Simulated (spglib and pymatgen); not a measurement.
# Pr₂Ni₇P₄: a form to analyse

Space group Pmn2₁ (No. 31); a = 3.773 Å, b = 9.263 Å, c = 10.478 Å, α = β = γ = 90.00°

```tsv
atom	site	symmetry	x	y	z
Pr	2a	m..	0.0000	0.5631	0.0004
Pr	2a	m..	0.5000	0.0606	0.2834
Ni	2a	m..	0.0000	0.5828	0.3039
Ni	2a	m..	0.0000	0.3182	0.2603
Ni	2a	m..	0.0000	0.2530	0.9026
Ni	2a	m..	0.0000	0.9036	0.0859
Ni	2a	m..	0.0000	0.9389	0.4798
Ni	2a	m..	0.0000	0.2747	0.6724
Ni	2a	m..	0.5000	0.3048	0.0746
P	2a	m..	0.5000	0.4760	0.2178
P	2a	m..	0.0000	0.8157	0.2884
P	2a	m..	0.0000	0.1574	0.0893
P	2a	m..	0.0000	0.1850	0.4725
```

Primitive lattice vectors (Å):
```
 3.7727   0.0000   0.0000
 0.0000   9.2632   0.0000
 0.0000   0.0000  10.4778
```

### Question
Give the reciprocal lattice vectors (with 2π) and the volume of the Brillouin zone.

### Answer
rows in 1/Å:
```
1.6654  0.0000  0.0000
0.0000  0.6783  0.0000
0.0000  0.0000  0.5997
```

Zone volume 0.6774 Å⁻³.

### Question
How many irreducible k-points remain of a Γ-centred 9×4×3 mesh, with time reversal?

### Answer
30 of 108.

The structure is the DFT-relaxed one (GGA, GGA+U or r2SCAN) of Materials Project entry mp-505805. Analysis: spglib and pymatgen, 0.01 Å.
